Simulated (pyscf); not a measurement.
Structures and frequencies: ωB97X-D3(BJ)/def2-SVP in PySCF. MP2 and CC: frozen core, UHF for open shells. ΔMP2 is the change of the MP2 total energy from the triple- to the quadruple-zeta basis.

Task: `[OH][SiH2][Cl]` + `[NH3]` → `[NH2][SiH2][OH]` + `[ClH]`
Surface: singlet. Broken: Cl–Si, H–N. Formed: N–Si, Cl–H. Give ΔE‡ and ΔE from CCSD(T)/def2-TZVPP + ΔMP2(QZVPP), relative to the separated reactants.

Result: ΔE‡ = 0.56 eV, ΔE = +0.45 eV. Zero-point energy shifts the barrier by +0.02 eV. It is a four-centre exchange, with an imaginary mode of 177i cm⁻¹. On the reactant side the descent ends in an adduct with a N–Si contact (not fully relaxed), 0.20 eV under the separated species and 0.72 eV under the saddle at ωB97X-D3(BJ)/def2-TZVP. On the product side the descent ends in a complex, 0.28 eV under the separated species and 0.28 eV under the saddle at ωB97X-D3(BJ)/def2-TZVP. What is counted as formed (N–Si) is already present as a longer contact in the reactant adduct; forming that adduct is a step of its own. This is the saddle that the search found; another between the same sides may lie lower. The CCSD(T) − MP2 part came from the unnamed code, without density fitting, on the same reference.
